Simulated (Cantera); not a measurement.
Source: NASA polynomial tables (part measured, part estimated), evaluated in Cantera. Values are per mole of reaction as written; species without (g) are pure solids or liquids, kept so even where they would boil at 1 bar.

**Question.** Between 300 and 823 K, where is each reaction favourable under standard conditions?
- Li3N = N(g) + 3 Li
- 2 NF3(g) + 6 Li(g) = 3 F2(g) + 2 Li3N
- 3 F2(g) + 2 Li3N = 6 LiF + 2 N(g)

**Answer.** 
- Li3N = N(g) + 3 Li: ΔG° is 584 kJ at 300 K and 479 kJ at 823 K; it stays positive (K < 1). ΔH° is 649 kJ and ΔS° 206 J/K at 823 K.
- 2 NF3(g) + 6 Li(g) = 3 F2(g) + 2 Li3N: ΔG° is -835 kJ at 300 K and -520 kJ at 823 K; it stays negative (K > 1). ΔH° is -998 kJ and ΔS° -581 J/K at 823 K.
- 3 F2(g) + 2 Li3N = 6 LiF + 2 N(g): ΔG° is -2363 kJ at 300 K and -2265 kJ at 823 K; it stays negative (K > 1). ΔH° is -2409 kJ and ΔS° -174 J/K at 823 K.
